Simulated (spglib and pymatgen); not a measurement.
Simulated powder pattern, Cu Kα1, λ = 1.54056 Å (kinematic, ideal powder, no thermal factors, no anomalous dispersion; the 14 strongest lines at most, above 1 %, up to 2θ = 90°):

| 2θ (°) | I/Imax (%) |
|---|---|
| 23.26 | 44 |
| 23.69 | 100 |
| 23.83 | 40 |
| 26.91 | 40 |
| 30.09 | 13 |
| 30.28 | 44 |
| 36.36 | 22 |
| 41.30 | 19 |
| 41.82 | 9.4 |
| 47.07 | 10 |
| 48.16 | 12 |
| 48.47 | 9.7 |
| 50.20 | 9.2 |
| 53.50 | 9.3 |

### Question
To which candidate does the pattern belong?
A. CsHSeO4, P2₁/c (No. 14), a = 8.1563 Å, b = 8.6862 Å, c = 7.9640 Å, α = γ = 90.00°, β = 110.48°
B. RbHSeO4, P1 (No. 1), a = 4.5929 Å, b = 7.4999 Å, c = 10.5220 Å, α = 69.16°, β = 78.05°, γ = 89.46°
C. Cs3H(SeO4)2, C2/c (No. 15), a = 16.4841 Å, b = 6.5018 Å, c = 11.2409 Å, α = γ = 90.00°, β = 101.85°
D. MgH2(SeO3)2, P2₁/c (No. 14), a = 5.6894 Å, b = 5.3266 Å, c = 10.8008 Å, α = γ = 90.00°, β = 120.94°

### Answer
A, CsHSeO4, P2₁/c (No. 14), a = 8.1563 Å, b = 8.6862 Å, c = 7.9640 Å, α = γ = 90.00°, β = 110.48°

Other candidates: Cs3H(SeO4)2, DFT-relaxed, Materials Project mp-1192732; MgH2(SeO3)2, DFT-relaxed, Materials Project mp-697236; RbHSeO4, DFT-relaxed, Materials Project mp-695829.

The structure is the DFT-relaxed one (GGA, GGA+U or r2SCAN) of Materials Project entry mp-24141. By spglib and pymatgen, symprec 0.01 Å.
